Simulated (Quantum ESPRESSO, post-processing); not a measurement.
# BaHfO3(001), BaO on both faces: a series in the number of cells, part 5 of 16

Aim: how the results for BaHfO3(001), BaO on both faces change with the number of cells.

Quantum ESPRESSO 7.5; plane-wave DFT, PBE, GBRV ultrasoft pseudopotentials.

So far. Step 2 (Relaxing cell and ions of the reference):  The last row is no step: it is a fresh SCF in the final cell with a new plane-wave basis, -0 meV from the row before. Step 4 (Relaxing the ions, 1 cells): The relaxation lowers the energy by 10 meV an atom.

### 7. Self-consistent run, 1 cells: field 0.1 V/Å

The same atoms in a field; the change of the dipole measures the screening.

Input file m0.f1.in:

```
&control
  prefix = 'm0.f1'
  outdir = './out'
  pseudo_dir = './pseudo'
  calculation = 'scf'
  tprnfor = .true.
  tefield = .true.
  dipfield = .true.
/
&system
  ibrav = 0
  nat = 7
  ntyp = 3
  ecutwfc = 40
  ecutrho = 200
  occupations = 'fixed'
  edir = 3
  emaxpos = 0.97
  eopreg = 0.04
  eamp = 0.00194469
  nbnd = 32
/
&electrons
  conv_thr = 1e-09
  mixing_beta = 0.4
  electron_maxstep = 120
  mixing_mode = 'plain'
  startingpot = 'file'
/
ATOMIC_SPECIES
  Ba  137.3270  ba_pbe_v1.uspp.F.UPF
  O   15.9990  o_pbe_v1.2.uspp.F.UPF
  Hf  178.4900  hf_pbe_v1.uspp.F.UPF
CELL_PARAMETERS angstrom
  4.20402568300000 0.00000000000000 0.00000000000000
  0.00000000000000 4.20402568300000 0.00000000000000
  0.00000000000000 0.00000000000000 20.21936161823809
ATOMIC_POSITIONS crystal
  Ba  0.000000000000 0.000000000000 0.401000107300
  O   0.500000000000 0.500000000000 0.396700963900
  Hf  0.500000000000 0.500000000000 0.500000000000
  O   0.500000000000 0.000000000000 0.500000000000
  O   0.000000000000 0.500000000000 0.500000000000
  Ba  0.000000000000 0.000000000000 0.598999892700
  O   0.500000000000 0.500000000000 0.603299036100
K_POINTS automatic
  4 4 1 0 0 0
```

The run is started by

```bash
cp -r out/m0.f0.save out/m0.f1.save
OMP_NUM_THREADS=1 mpirun -n 8 pw.x -nk 1 -in m0.f1.in > m0.f1.out
```

Output:

```text
[banner, memory and clock lines left out]
Program PWSCF v.7.5 starts
[citation notice left out]

[...]
bravais-lattice index     =            0
     lattice parameter (alat)  =       7.9445  a.u.
     unit-cell volume          =    2411.5416 (a.u.)^3
     number of atoms/cell      =            7
     number of atomic types    =            3
     number of electrons       =        56.00
     number of Kohn-Sham states=           32
     kinetic-energy cutoff     =      40.0000  Ry
     charge density cutoff     =     200.0000  Ry
     scf convergence threshold =      1.0E-09
     mixing beta               =       0.4000
     number of iterations used =            8  plain     mixing
     Exchange-correlation= SLA  PW   PBE  PBE
                           (   1   4   3   4   0   0   0)

[...]
PseudoPot. # 1 for Ba read from file:
     ./pseudo/ba_pbe_v1.uspp.F.UPF
     Pseudo is Ultrasoft + core correction, Zval = 10.0
     Generated by new atomic code, or converted to UPF format
     Using radial grid of  907 points,  7 beta functions with:
                l(1) =   0
                l(2) =   0
                l(3) =   1
                l(4) =   1
                l(5) =   2
                l(6) =   2
                l(7) =   3
     Q(r) pseudized with  6 coefficients,  rinner =    1.700   1.700   1.700
                                                       1.700   1.700   1.700
                                                       1.700

     PseudoPot. # 2 for O  read from file:
     ./pseudo/o_pbe_v1.2.uspp.F.UPF
     Pseudo is Ultrasoft + core correction, Zval =  6.0
     Generated by new atomic code, or converted to UPF format
     Using radial grid of  737 points,  5 beta functions with:
                l(1) =   0
                l(2) =   0
                l(3) =   1
                l(4) =   1
                l(5) =   2
     Q(r) pseudized with  8 coefficients,  rinner =    0.900   0.900   0.900
                                                       0.900   0.900

     PseudoPot. # 3 for Hf read from file:
     ./pseudo/hf_pbe_v1.uspp.F.UPF
     Pseudo is Ultrasoft + core correction, Zval = 12.0
     Generated by new atomic code, or converted to UPF format
     Using radial grid of  921 points,  8 beta functions with:
                l(1) =   0
                l(2) =   0
                l(3) =   0
                l(4) =   1
                l(5) =   1
                l(6) =   2
                l(7) =   2
                l(8) =   3
     Q(r) pseudized with  6 coefficients,  rinner =    1.200   1.200   1.200
                                                       1.200   1.200   1.200
                                                       1.200

     atomic species   valence    mass     pseudopotential
     Ba               10.00   137.32700     Ba( 1.00)
     O                 6.00    15.99900     O ( 1.00)
     Hf               12.00   178.49000     Hf( 1.00)

     No symmetry found

[...]
number of k points=    10
[...]
Dense  grid:   115089 G-vectors     FFT dimensions: (  36,  36, 180)

     Smooth grid:    82225 G-vectors     FFT dimensions: (  32,  32, 160)

     Check: negative core charge=   -0.000011

     The initial density is read from file :
     ./out/m0.f1.save/charge-density

     negative rho (up, down):  2.917E-01 0.000E+00

     Adding external electric field

     Computed dipole along edir(3) :
        Dipole               -0.0000 Ry au,         -0.0001 Debye
        Dipole field         -0.0000 Ry au,

        E field amplitude [Ha a.u.]:  1.9447E-03
        Potential amp.        0.1427 Ry
        Total length         36.6807 bohr

     Starting wfcs are   55 randomized atomic wfcs

     per-process dynamical memory:    35.5 Mb

     Self-consistent Calculation

     iteration #  1     ecut=    40.00 Ry     beta= 0.40
     Davidson diagonalization with overlap
     c_bands:  1 eigenvalues not converged
     ethr =  1.00E-05,  avg # of iterations = 15.2

     negative rho (up, down):  2.917E-01 0.000E+00

     Adding external electric field

     Computed dipole along edir(3) :
        Dipole                0.1925 Ry au,          0.4893 Debye
        Dipole field          0.0010 Ry au,

        E field amplitude [Ha a.u.]:  1.9447E-03
        Potential amp.        0.0691 Ry
        Total length         36.6807 bohr

     total energy              =    -429.66788434 Ry
     estimated scf accuracy    <       0.00366473 Ry

     iteration #  2     ecut=    40.00 Ry     beta= 0.40
[...]
negative rho (up, down):  2.917E-01 0.000E+00

[...]
Dipole                0.1120 Ry au,          0.2847 Debye
[...]
E field amplitude [Ha a.u.]:  1.9447E-03
[...]
total energy              =    -429.66897358 Ry
     estimated scf accuracy    <       0.00342438 Ry

     iteration #  3     ecut=    40.00 Ry     beta= 0.40
[...]
negative rho (up, down):  2.917E-01 0.000E+00

[...]
Dipole                0.1042 Ry au,          0.2650 Debye
[...]
E field amplitude [Ha a.u.]:  1.9447E-03
[...]
total energy              =    -429.66942628 Ry
     estimated scf accuracy    <       0.00004397 Ry

     iteration #  4     ecut=    40.00 Ry     beta= 0.40
[...]
negative rho (up, down):  2.917E-01 0.000E+00

[...]
Dipole                0.1103 Ry au,          0.2804 Debye
[...]
E field amplitude [Ha a.u.]:  1.9447E-03
[...]
total energy              =    -429.66944755 Ry
     estimated scf accuracy    <       0.00002180 Ry

     iteration #  5     ecut=    40.00 Ry     beta= 0.40
[...]
negative rho (up, down):  2.917E-01 0.000E+00

[...]
Dipole                0.1118 Ry au,          0.2841 Debye
[...]
E field amplitude [Ha a.u.]:  1.9447E-03
[...]
total energy              =    -429.66945274 Ry
     estimated scf accuracy    <       0.00000153 Ry

     iteration #  6     ecut=    40.00 Ry     beta= 0.40
[...]
negative rho (up, down):  2.917E-01 0.000E+00

[...]
Dipole                0.1104 Ry au,          0.2806 Debye
[...]
E field amplitude [Ha a.u.]:  1.9447E-03
[...]
total energy              =    -429.66945201 Ry
     estimated scf accuracy    <       0.00000290 Ry

     iteration #  7     ecut=    40.00 Ry     beta= 0.40
[...]
negative rho (up, down):  2.917E-01 0.000E+00

[...]
Dipole                0.1105 Ry au,          0.2809 Debye
[...]
E field amplitude [Ha a.u.]:  1.9447E-03
[...]
total energy              =    -429.66945244 Ry
     estimated scf accuracy    <       0.00000002 Ry

     iteration #  8     ecut=    40.00 Ry     beta= 0.40
[...]
negative rho (up, down):  2.917E-01 0.000E+00

[...]
Dipole                0.1109 Ry au,          0.2819 Debye
[...]
E field amplitude [Ha a.u.]:  1.9447E-03
[...]
total energy              =    -429.66945244 Ry
     estimated scf accuracy    <       0.00000010 Ry

     iteration #  9     ecut=    40.00 Ry     beta= 0.40
[...]
negative rho (up, down):  2.917E-01 0.000E+00

[...]
Dipole                0.1109 Ry au,          0.2819 Debye
[...]
E field amplitude [Ha a.u.]:  1.9447E-03
[...]
total energy              =    -429.66945245 Ry
     estimated scf accuracy    <          2.0E-09 Ry

     iteration # 10     ecut=    40.00 Ry     beta= 0.40
[...]
negative rho (up, down):  2.917E-01 0.000E+00

[...]
Dipole                0.1109 Ry au,          0.2818 Debye
[...]
E field amplitude [Ha a.u.]:  1.9447E-03
[...]
End of self-consistent calculation

          k = 0.0000 0.0000 0.0000 ( 10189 PWs)   bands (ev):

   -59.2751 -28.1156 -28.1156 -27.9938 -25.5010 -25.4194 -16.4033 -15.8541
   -14.4304 -13.9177 -10.7683 -10.6565 -10.4890 -10.4890 -10.4001 -10.4001
    -1.6753  -1.6753  -1.2845  -1.1990  -1.0982  -0.4534  -0.4534  -0.1052
    -0.1052   0.5254   0.5802   0.5802   2.8346   3.4321   3.6676   4.0898

          k = 0.0000 0.2500 0.0000 ( 10264 PWs)   bands (ev):

   -59.2750 -28.1812 -28.1136 -27.9892 -25.4776 -25.4035 -16.2424 -15.6347
   -14.5057 -14.0184 -10.7910 -10.7111 -10.4566 -10.4445 -10.3593 -10.3474
    -2.4825  -2.0492  -1.7949  -1.2192  -1.1842  -0.9995  -0.8560  -0.4604
    -0.0441   0.2407   0.3311   0.6812   3.3480   3.8848   4.1885   5.2188

[...]
highest occupied, lowest unoccupied level (ev):     0.6812    2.8346

!    total energy              =    -429.66945245 Ry
     estimated scf accuracy    <          2.7E-10 Ry

     The total energy is the sum of the following terms:
     one-electron contribution =   -2160.92145129 Ry
     hartree contribution      =    1094.89698659 Ry
     xc contribution           =    -160.68564403 Ry
     ewald contribution        =     797.04102340 Ry
     electric field correction =      -0.00036712 Ry

     convergence has been achieved in  10 iterations

     negative rho (up, down):  2.917E-01 0.000E+00

     Forces acting on atoms (cartesian axes, Ry/au):

     atom    1 type  1   force =    -0.00000001   -0.00000006    0.00210855
     atom    2 type  2   force =     0.00000000    0.00000003   -0.00286784
     atom    3 type  3   force =    -0.00000003   -0.00000006    0.00423834
     atom    4 type  2   force =    -0.00000001    0.00000001   -0.00137459
     atom    5 type  2   force =     0.00000001    0.00000000   -0.00137461
     atom    6 type  1   force =     0.00000001    0.00000004    0.00216415
     atom    7 type  2   force =     0.00000002    0.00000003   -0.00289401

     Total force =     0.006890     Total SCF correction =     0.000070

[...]
```

Run time: 14 s. Hardware: 8 MPI ranks of Arm Neoverse V2, shared host; peak memory 1.3 GiB; 1.8 min of CPU time.

Read from the output:

```
free energy                          : -5845.9507 eV
dipole along the normal              : 0.05867 e·Å
valence top, on the run's zero       : 0.6812 eV
conduction bottom, on the run's zero : 2.835 eV
gap by band count                    : 2.153 eV
```

### 8. Electrostatic potential, 1 cells

Input file m0.f1.pot.in:

```
&inputpp
  prefix = 'm0.f1'
  outdir = './out'
  filplot = 'm0.f1.pot.dat'
  plot_num = 11
/
```

The run is started by

```bash
OMP_NUM_THREADS=1 mpirun -n 8 pp.x -in m0.f1.pot.in > m0.f1.pot.out
```

Output:

```text
[banner, memory and clock lines left out]
Program POST-PROC v.7.5 starts
[citation notice left out]

[...]
./out/m0.f1.save/

[...]
negative rho (up, down):  2.917E-01 0.000E+00

     Adding external electric field

     Computed dipole along edir(3) :
        Dipole                0.1109 Ry au,          0.2818 Debye
        Dipole field          0.0006 Ry au,

        E field amplitude [Ha a.u.]:  1.9447E-03
        Potential amp.        0.1003 Ry
        Total length         36.6807 bohr

     Calling punch_plot, plot_num =  11

     Adding external electric field

     Computed dipole along edir(3) :
        Dipole                0.1109 Ry au,          0.2818 Debye
        Dipole field          0.0006 Ry au,

        E field amplitude [Ha a.u.]:  1.9447E-03
        Potential amp.        0.1003 Ry
        Total length         36.6807 bohr

     Writing data to file  m0.f1.pot.dat
     Message from routine chdens:
     namelist plot not found or invalid, exiting
```

It took 1.2 s on 8 MPI ranks; peak memory 0.13 GiB.

Numbers from this step:

```
slope of the potential above                                          : 0.1002 eV/Å
upper vacuum line continued to the top atoms, over the valence top    : 3.552 eV
slope of the potential below                                          : 0.09963 eV/Å
lower vacuum line continued to the bottom atoms, over the valence top : 3.734 eV
```

Electrostatic potential energy of an electron, with the sawtooth; zero at the highest filled level of the SCF mesh. Potential energy, planar mean against z:

z (Å), potential energy, planar mean (eV) and a bar from the least value:
```
      0.0       3.29 ############################
      0.5       2.98 ###########################
      1.0       3.03 ###########################
      1.5       3.08 ###########################
      2.0       3.13 ###########################
      2.5       3.18 ###########################
      3.0       3.23 ############################
      3.5       3.28 ############################
      4.0       3.33 ############################
      4.5       3.38 ############################
      5.0       3.42 ############################
      5.5       3.44 ############################
      6.0       3.40 ############################
      6.5       3.15 ###########################
      7.0       1.90 ########################
      7.5      -2.02 ###############
      8.0      -6.94 ####
      8.5      -3.49 ############
      9.0      -0.58 ###################
      9.5      -1.96 ###############
     10.0      -8.53 
     10.5      -4.68 #########
     11.0      -0.54 ###################
     11.5      -1.79 ################
     12.0      -6.15 ######
     12.5      -4.65 #########
     13.0       0.68 ######################
     13.5       2.97 ###########################
     14.0       3.55 ############################
     14.5       3.73 #############################
     15.0       3.82 #############################
     15.5       3.88 #############################
     16.0       3.93 #############################
     16.5       3.98 #############################
     17.0       4.03 #############################
     17.5       4.08 ##############################
     18.0       4.13 ##############################
     18.5       4.18 ##############################
     19.0       4.23 ##############################
     19.5       4.28 ##############################
     20.0       3.65 #############################
```

The slope in the vacuum is 0.100 eV/Å for an applied 0.10 V/Å, as it should be.

### 9. Response between 0 and 0.1 V/A, ions held, 1 cells

The polarisability follows from the two dipoles.

This step gave:

```
change of slope in the vacuum : 0.09990 eV/Å
polarisability a cell         : 8.460 Å³
sheet polarisability 4πα/A    : 6.015 Å
```

Change of the potential energy, second field less first against z:

z (Å), change of the potential energy, second field less first (eV) and a bar from the least value:
```
      0.0     -0.352 #######
      0.5     -0.658 
      1.0     -0.608 #
      1.5     -0.558 ##
      2.0     -0.508 ###
      2.5     -0.458 #####
      3.0     -0.408 ######
      3.5     -0.358 #######
      4.0     -0.309 ########
      4.5     -0.259 #########
      5.0     -0.211 ##########
      5.5     -0.164 ###########
      6.0     -0.121 ############
      6.5     -0.083 #############
      7.0     -0.055 ##############
      7.5     -0.040 ##############
      8.0     -0.032 ##############
      8.5     -0.028 ###############
      9.0     -0.019 ###############
      9.5     -0.008 ###############
     10.0     -0.001 ###############
     10.5      0.005 ###############
     11.0      0.014 ################
     11.5      0.025 ################
     12.0      0.030 ################
     12.5      0.037 ################
     13.0      0.048 ################
     13.5      0.071 #################
     14.0      0.106 ##################
     14.5      0.149 ###################
     15.0      0.195 ####################
     15.5      0.243 #####################
     16.0      0.292 ######################
     16.5      0.342 #######################
     17.0      0.392 ########################
     17.5      0.442 #########################
     18.0      0.492 ###########################
     18.5      0.541 ############################
     19.0      0.591 #############################
     19.5      0.641 ##############################
     20.0      0.011 ###############
```

[end of part 5 of 16]

[Logs are printed without paths, hosts, clocks, repeated set-up lines and the standing remarks that a program may print on its own settings, such as how far it seeks lower states.]

[Hosts, paths, dates, database ids (printed as entryN), source tags and the programs' standing remarks are cut or masked in the printed files.]

[Maps of the electrostatic potential energy from the unnamed code leave out the sawtooth potential of an applied field or a dipole correction, so their vacuum need not be flat; planar profiles and work functions include it.]
